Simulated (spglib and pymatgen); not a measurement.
```cif
data_C2Ge6Mo10
_chemical_formula_sum 'Ge6 Mo10 C2'
_space_group_name_H-M_alt 'P63/mcm'
_space_group_IT_number 193
_space_group_name_Hall '-P 6c 2'
_cell_length_a 7.46970
_cell_length_b 7.46970
_cell_length_c 5.34118
_cell_angle_alpha 90.000
_cell_angle_beta 90.000
_cell_angle_gamma 120.000
loop_
_atom_site_label
_atom_site_type_symbol
_atom_site_symmetry_multiplicity
_atom_site_Wyckoff_symbol
_atom_site_fract_x
_atom_site_fract_y
_atom_site_fract_z
_atom_site_occupancy
Ge1 Ge 6 g 0.40368 0.40368 0.25000 1
Mo1 Mo 4 d 0.33333 0.66667 0.00000 1
Mo2 Mo 6 g 0.22594 0.22594 0.75000 1
C1 C 2 b 0.00000 0.00000 0.00000 1
```

Q: What layers does a cut along (001) meet, and what is the surface unit cell?

A: Surface mesh 7.470 Å × 7.470 Å, angle 120.0°, area 48.32 Å². The stacking repeats (up to a lateral shift) every 5.341 Å. Layers (atoms within 0.1 Å grouped), per mesh:

| layer | height (Å) | atoms | gap to next (Å) |
|---|---|---|---|
| 1 | 0.00 | Ge3 Mo3 | 1.34 |
| 2 | 1.34 | C Mo2 | 1.34 |
| 3 | 2.67 | Ge3 Mo3 | 1.34 |
| 4 | 4.01 | C Mo2 | 1.34 |

Structure: Materials Project mp-18021, relaxed with DFT. By spglib and pymatgen, symprec 0.01 Å.
